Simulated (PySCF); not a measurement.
Gas-phase reaction: 2 CF3 + C2F4 ⇌ 2 C2F5

Method: PySCF energies plus ideal-gas RRHO corrections (1 bar). † marks an energy on the PBE0/def2-TZVP geometry and frequencies; other levels use their own. CCSD(T) freezes the core. 6-31G* has spherical d functions here. Open shells (unrestricted): CF3 (multiplicity 2), C2F5 (multiplicity 2); the rest are closed-shell singlets. C2F5: computed as isolated molecules; such fragments, hydroxides, amides, oligomers or adducts are transient or little studied in the gas. CCSD(T) isn't extrapolated to the basis-set limit.

```json
[
 {"level": "CCSD(T)/def2-SVP†", "ΔH°(298 K), kJ": "-194"},
 {"level": "HF/6-31G*", "ΔH°(298 K), kJ": "[?]"},
 {"level": "HF/def2-TZVP†", "ΔH°(298 K), kJ": "[?]"},
 {"level": "M06-2X/def2-TZVP†", "ΔH°(298 K), kJ": "-187"},
 {"level": "PBE/def2-TZVP†", "ΔH°(298 K), kJ": "[?]"},
 {"level": "PBE0/def2-QZVP†", "ΔH°(298 K), kJ": "-178"},
 {"level": "PBE0/def2-TZVP", "ΔH°(298 K), kJ": "-180"},
 {"level": "LDA/def2-TZVP†", "ΔH°(298 K), kJ": "-207"},
 {"level": "ωB97M-V/def2-TZVP†", "ΔH°(298 K), kJ": "[?]"}
]
```

Q: Complete the blanks.

A: 
- HF/6-31G*, ΔH°(298 K), kJ: -209
- HF/def2-TZVP†, ΔH°(298 K), kJ: -180
- PBE/def2-TZVP†, ΔH°(298 K), kJ: -163
- ωB97M-V/def2-TZVP†, ΔH°(298 K), kJ: -195
